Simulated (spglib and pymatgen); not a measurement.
Space group Pmmm (No. 47); a = 3.9262 Å, b = 4.8965 Å, c = 8.4836 Å, α = 90.00°, β = 90.00°, γ = 90.00°

```csv
atom,site,symmetry,x,y,z
La,1e,mmm,0.0000,0.5000,0.0000
Y,1c,mmm,0.0000,0.0000,0.5000
Ni,2r,mm2,0.0000,0.5000,0.3366
Ni,2q,mm2,0.0000,0.0000,0.1704
Ni,1h,mmm,0.5000,0.5000,0.5000
Ni,1b,mmm,0.5000,0.0000,0.0000
Ni,4v,m..,0.5000,0.2466,0.2557
```

All Ni atoms are moved by 0.15 Å along [100], the rest is kept.

What space group results, and how do the sites split?

Orthorhombic, point group mm2 (order 4, from 8), Pearson symbol oP12. Sites in one of the equivalent settings:

Space group Pmm2 (No. 25); a = 4.897 Å, b = 8.484 Å, c = 3.926 Å, α = β = γ = 90.00°

```
atom  site  symmetry       x       y       z
----  ----  --------  ------  ------  ------
La      1c       mm2  0.5000  0.0000  0.0000
Y       1b       mm2  0.0000  0.5000  0.0000
Ni      2h       m..  0.5000  0.3366  0.0382
Ni      2g       m..  0.0000  0.1704  0.0382
Ni      1d       mm2  0.5000  0.5000  0.5382
Ni      1a       mm2  0.0000  0.0000  0.5382
Ni      4i         1  0.2466  0.2557  0.5382
```

The structure is the DFT-relaxed one (GGA, GGA+U or r2SCAN) of Materials Project entry mp-1222838. Worked out with spglib and pymatgen to 0.01 Å.
